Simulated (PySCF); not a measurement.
C₂H₆As, SMILES C[As]C, multiplicity 2. Geometry: B3LYP-D3(BJ)/def2-SVP. The isomer is the one that the SMILES or the coordinates give; other isomers of the formula were not compared.

Method: B3LYP-D3(BJ)/def2-SVP run with PySCF.

Harmonic wavenumbers (cm⁻¹): 119, 146, 220, 569, 573, 749, 761, 777, 906, 1250, 1268, 1426, 1428, 1438, 1442, 3022, 3023, 3113, 3113, 3140, 3140. Rotational constants (GHz): 10.89, 6.721, 4.388; symmetry number 2.

Work out the zero-point energy and the ideal-gas rigid-rotor harmonic-oscillator thermochemistry at 298.15 K and 1 atm.

ZPE = ½ Σ hcν = ½ × 31622 cm⁻¹ = 189.14 kJ/mol. H − E(el) = 205.91 kJ/mol. Entropy in J/(mol K): translation 166.79, rotation 96.40, vibration 41.01, spin 5.76, total 309.96. G − E(el) = 113.49 kJ/mol. Cp = 80.10 J/(mol K). Modes under 150 cm⁻¹ make the vibrational entropy uncertain.
